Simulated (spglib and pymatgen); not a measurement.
# Sr2TmNbO6 in Pnn2

```cif
data_Nb2O12Sr4Tm2
_chemical_formula_sum 'Sr4 Tm2 Nb2 O12'
_space_group_name_H-M_alt 'Pnn2'
_space_group_IT_number 34
_space_group_name_Hall 'P 2 -2n'
_cell_length_a 5.93949
_cell_length_b 8.35541
_cell_length_c 5.90626
_cell_angle_alpha 90.000
_cell_angle_beta 90.000
_cell_angle_gamma 90.000
loop_
_atom_site_label
_atom_site_type_symbol
_atom_site_symmetry_multiplicity
_atom_site_Wyckoff_symbol
_atom_site_fract_x
_atom_site_fract_y
_atom_site_fract_z
_atom_site_occupancy
Sr1 Sr 4 c 0.51920 0.24838 0.00422 1
Tm1 Tm 2 b 0.00000 0.50000 0.00365 1
Nb1 Nb 2 a 0.00000 0.00000 0.00324 1
O1 O 4 c 0.24973 0.50866 0.27421 1
O2 O 4 c 0.48660 0.26032 0.48192 1
O3 O 4 c 0.76943 0.00403 0.25230 1
```

Question: Decompose the zone-centre vibrations into irreducible representations and say which are IR or Raman active.

Answer: Point group mm2, 20 atoms in the primitive cell, 60 modes. Γ = 14A1 + 14A2 + 16B1 + 16B2. Acoustic: A1 + B1 + B2. IR active: 13A1 + 15B1 + 15B2. Raman active: 13A1 + 14A2 + 15B1 + 15B2. Silent: none. (Labels as in phonopy's character tables, standard setting.)

Structure: Materials Project mp-557387, relaxed with DFT. (spglib and pymatgen; tolerance 0.01 Å.)
